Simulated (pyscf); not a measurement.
This saddle point was located with ωB97X-D3(BJ)/def2-SVP in PySCF.

```xyz
14

Si     0.9650    -0.6752    -1.2549
O      0.5036     0.1816     0.1103
Ti    -1.2202     1.1350     0.4937
O     -2.1061     0.1510    -0.6934
O     -2.0139     0.7733     2.0442
O     -1.3966     2.7988    -0.1007
H      2.4073    -1.0206    -1.1258
H      0.1545    -1.9205    -1.3243
H      0.7518     0.1446    -2.4771
H     -2.4505    -0.7478    -0.6654
H     -1.6904     1.1640     2.8657
H     -0.9956     3.5395     0.3714
F      0.4429     1.8054     1.6098
H      0.8686     0.9425     0.8845
```
Charge 0, spin multiplicity 1.

Surface: singlet, charge 0. Lowest wavenumbers (cm⁻¹): 502i, 36, 73, 80, 125.

Q: What reaction is this the transition state of?

A: HO–Ti(OH)(OH)–O–SiH₃ + HF ⇌ HO–SiH₃ + HO–Ti(OH)(OH)–F, a four-centre exchange read from left to right: O–Ti, F–H broken and H–O, F–Ti formed. At ωB97M-D3(BJ)/def2-TZVP it lies -2.2 kcal/mol from the left side and +5.5 kcal/mol from the right (each side as separated species at their lowest minima found). On the reactant side the descent ends in a bound adduct, 9.3 kcal/mol under the separated species and 6.2 kcal/mol under the saddle at ωB97X-D3(BJ)/def2-TZVP. On the product side the descent ends in an adduct with a O–Si, O–Ti contact (not fully relaxed), 9.7 kcal/mol under the separated species and 12.5 kcal/mol under the saddle at ωB97X-D3(BJ)/def2-TZVP. At ωB97M-D3(BJ) the saddle lies under the separated reactants, which points to a path from their complex (located at ωB97X-D3(BJ) alone). What is counted as broken (O–Ti) persists as a longer contact in the product adduct; parting that adduct is a step of its own. This is the saddle that the search found; another between the same sides may lie lower.
